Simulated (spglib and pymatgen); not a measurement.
BaCeO3: a form to analyse

Consider the following.

```cif
data_BaCeO3
_chemical_formula_sum 'Ba1 Ce1 O3'
_space_group_name_H-M_alt 'P 1'
_space_group_IT_number 1
_cell_length_a 4.47419
_cell_length_b 4.47419
_cell_length_c 4.47419
_cell_angle_alpha 90.000
_cell_angle_beta 90.000
_cell_angle_gamma 90.000
loop_
_space_group_symop_operation_xyz
  'x, y, z'
loop_
_atom_site_label
_atom_site_type_symbol
_atom_site_fract_x
_atom_site_fract_y
_atom_site_fract_z
_atom_site_occupancy
Ba1 Ba 0.50000 0.50000 0.50000 1
Ce1 Ce 0.00000 0.00000 0.00000 1
O1 O 0.00000 0.50000 0.00000 1
O2 O 0.50000 0.00000 0.00000 1
O3 O 0.00000 0.00000 0.50000 1
```

**Question.** What is the symmetry of this crystal? Give space group, standard cell and sites.

**Answer.** Cubic, point group m-3m, Pearson symbol cP5, cubic perovskite structure; the primitive cell holds 5 atoms. Sites, in one of the equivalent choices of origin:

Space group Pm-3m (No. 221); a = b = c = 4.474 Å, α = β = γ = 90.00°

```csv
atom,site,symmetry,x,y,z
Ba,1b,m-3m,0.5000,0.5000,0.5000
Ce,1a,m-3m,0.0000,0.0000,0.0000
O,3d,4/mm.m,0.0000,0.0000,0.5000
```

Structure: Materials Project mp-5663, relaxed with DFT. By spglib and pymatgen, symprec 0.01 Å.
